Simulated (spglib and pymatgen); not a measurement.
Ge3N4: trigonal, a = 8.2234 Å, b = 8.2234 Å, c = 5.9460 Å, α = 90.00°, β = 90.00°, γ = 120.00°.

Question: Compute d for (102) and (011) and their interplanar angle.

Answer: d(102) = 2.744 Å, d(011) = 4.564 Å, angle between normals 33.7°; both lie in the zone [-2 -1 1].

Question: Compute d for (112) and (-2 0 3) and their interplanar angle.

Answer: d(112) = 2.409 Å, d(-2 0 3) = 1.732 Å, angle between normals 62.5°; both lie in the zone [3 -7 2].

Question: Compute d for (3 1 -1) and (-2 3 2) and their interplanar angle.

Answer: d(3 1 -1) = 1.874 Å, d(-2 3 2) = 1.995 Å, angle between normals 100.1°; both lie in the zone [5 -4 11].

Coordinates from mp-672289 of the Materials Project (computed, not measured). By spglib and pymatgen, symprec 0.01 Å.
